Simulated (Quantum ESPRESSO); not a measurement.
```
BaGaBF2O3
1.0
    4.94782     0.00000     0.00000
   -2.47391     4.28494     0.00000
    0.00000     0.00000     9.86622
Ba Ga B O F
2 2 2 6 4
Direct
  0.00000   0.00000   0.00000
  0.00000   0.00000   0.50000
  0.33333   0.66667   0.25000
  0.66667   0.33333   0.75000
  0.66667   0.33333   0.25000
  0.33333   0.66667   0.75000
  0.93448   0.62334   0.25000
  0.06552   0.37666   0.75000
  0.31114   0.93448   0.75000
  0.68886   0.06552   0.25000
  0.37666   0.31114   0.25000
  0.62334   0.68886   0.75000
  0.33333   0.66667   0.45225
  0.66667   0.33333   0.54775
  0.66667   0.33333   0.95225
  0.33333   0.66667   0.04775
```
The cell comes from the Materials Project (a computed structure). It is BaGaBO3F2 in P6₃/m; whether this form has been observed was not checked. Stability against distortions was not tested.

A lattice sum over point charges, one formal value an element (Ba +2, Ga +3, B +3, O -2, F -1), with no Sternheimer factor, costs far less than a self-consistent run. Taken along the main axis of each site's self-consistent tensor, it gives:

```csv
site,"V along that axis, point charges (a.u.)"
"Ga (atoms 3, 4)",0.042
"B (atoms 5, 6)",0.289
"O (atoms 7, 8, 9, 10, 11, 12)",0.262
"F (atoms 13, 14, 15, 16)",0.073
```

How do the values of a PBE PAW density (pw.x of a modified build of Quantum ESPRESSO, JTH datasets) with the all-electron reconstruction of Petrilli and co-workers compare?


```json
[
 {"site": "Ga", "Vzz, PAW (a.u.)": "0.609", "PAW over point charges": "14"},
 {"site": "B", "Vzz, PAW (a.u.)": "0.315", "PAW over point charges": "1.1"},
 {"site": "O", "Vzz, PAW (a.u.)": "0.753", "PAW over point charges": "2.9"},
 {"site": "F", "Vzz, PAW (a.u.)": "0.659", "PAW over point charges": "9.0"}
]
```
  Cores are frozen. Against all-electron runs on small test molecules, this scheme's |Vzz| missed by −8 % on Ga, +19 % on B, −2 to +6 % on O, −6 to +4 % (−29 % in KF) on F.
